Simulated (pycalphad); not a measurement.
# Effect of Al content in Ta-Al

CALPHAD calculation (pycalphad, COST 507 light-alloy database (1999)), 1 atm. These are 1990s assessments: newer ones move some temperatures and phases. Amounts are mole fractions of atoms. Kinetics are ignored, which matters at the lower temperatures.

| alloy | liquidus (K) | first solid | solidus (K) | phases at 725 K |
|---|---|---|---|---|
| Ta-30.82Al (at.%) | ___ | ___ | ___ | ___ |
| Ta-41.1Al (at.%) | 2181 | SIGMA | 1847 | SIGMA 0.94, AL3TA2_L 0.06 |
| Ta-82.2Al (at.%) | 1878 | AL3M_D022 | 934 | AL3M_D022 0.71, fcc 0.29 |

Question: What belongs in the gaps?

Answer: 
- Ta-30.82Al (at.%), liquidus (K): 2501
- Ta-30.82Al (at.%), first solid: bcc
- Ta-30.82Al (at.%), solidus (K): 2088
- Ta-30.82Al (at.%), phases at 725 K: SIGMA 1.00

Database names, with the compositions (at.%) that they take in these runs: SIGMA: Ta 59-72 Al 28-41; AL3TA2_L: Al 60 Ta 40; AL3M_D022: Al 75 Ta 25.
